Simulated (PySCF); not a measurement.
Gas-phase reaction: 3 SnH₂Cl₂ = 2 SnHCl + SnH₄ + 4 Cl

Method: PySCF energies plus ideal-gas RRHO corrections (1 bar). † marks an energy on the PBE0/def2-TZVP geometry and frequencies; other levels use their own. MP2 and CCSD(T) freeze the core. Open shells (unrestricted): Cl (multiplicity 2, electronic degeneracy 6); the rest are closed-shell singlets. Spin-orbit splitting is ignored; it lowers the true energy and changes the entropy of Cl. Sn: scalar-relativistic def2 core potential, no spin-orbit coupling. SnH₂Cl₂, SnHCl: computed as isolated molecules; such fragments, hydroxides, amides, oligomers or adducts are transient or little studied in the gas. MP2 isn't extrapolated to the basis-set limit; its ΔH°(298 K) is 1182.8 kJ in def2-SVP and 1253.8 kJ in def2-TZVPP. CCSD(T) isn't extrapolated to the basis-set limit; its ΔH°(298 K) is 1103.3 kJ in def2-SVP and 1181.6 kJ in def2-TZVPP. The harmonic model lacks anharmonicity and excited electronic states, which grow with temperature; levels with a mode under 35 cm⁻¹ are left out. Soft modes under 120 cm⁻¹ make the harmonic entropy rough for SnH₂Cl₂.

```csv
level,"ΔE electronic, kJ","ΔH°(298 K), kJ","ΔS°(298 K), J/K","ΔG°(1600 K), kJ"
BLYP/def2-TZVP†,1102,1086,505,288
CCSD(T)/def2-SVP†,1118,1103,505,305
MP2/def2-SVP†,1198,1183,505,385
PBE/def2-SVP,1218,1204,502,412
PBE0/def2-SVP†,1209,1194,505,396
r2SCAN/def2-TZVP†,1260,1244,505,446
LDA/def2-TZVP†,1434,1419,505,621
ωB97M-V/def2-TZVP†,1254,1238,505,440
```
ΔH° is lowest at BLYP/def2-TZVP† and highest at LDA/def2-TZVP†. No reference value is set beside these.
